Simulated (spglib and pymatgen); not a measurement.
Space group P4/mmm (No. 123); a = b = 6.344 Å, c = 4.269 Å, α = β = γ = 90.00°

```
atom  site  symmetry       x       y       z
----  ----  --------  ------  ------  ------
Cs      2e      mmm.  0.0000  0.5000  0.5000
Mn      1a     4/mmm  0.0000  0.0000  0.0000
F       4j      m.2m  0.2080  0.2080  0.0000
F       1b     4/mmm  0.0000  0.0000  0.5000
```

Q: Generate every atomic position in the conventional cell.

A: 8 atoms, in fractional coordinates:

| atom | x | y | z |
|---|---|---|---|
| Cs | 0.0000 | 0.5000 | 0.5000 |
| Cs | 0.5000 | 0.0000 | 0.5000 |
| Mn | 0.0000 | 0.0000 | 0.0000 |
| F | 0.2080 | 0.2080 | 0.0000 |
| F | 0.2080 | 0.7920 | 0.0000 |
| F | 0.7920 | 0.2080 | 0.0000 |
| F | 0.7920 | 0.7920 | 0.0000 |
| F | 0.0000 | 0.0000 | 0.5000 |

Coordinates from mp-555223 of the Materials Project (computed, not measured). Analysis: spglib and pymatgen, 0.01 Å.
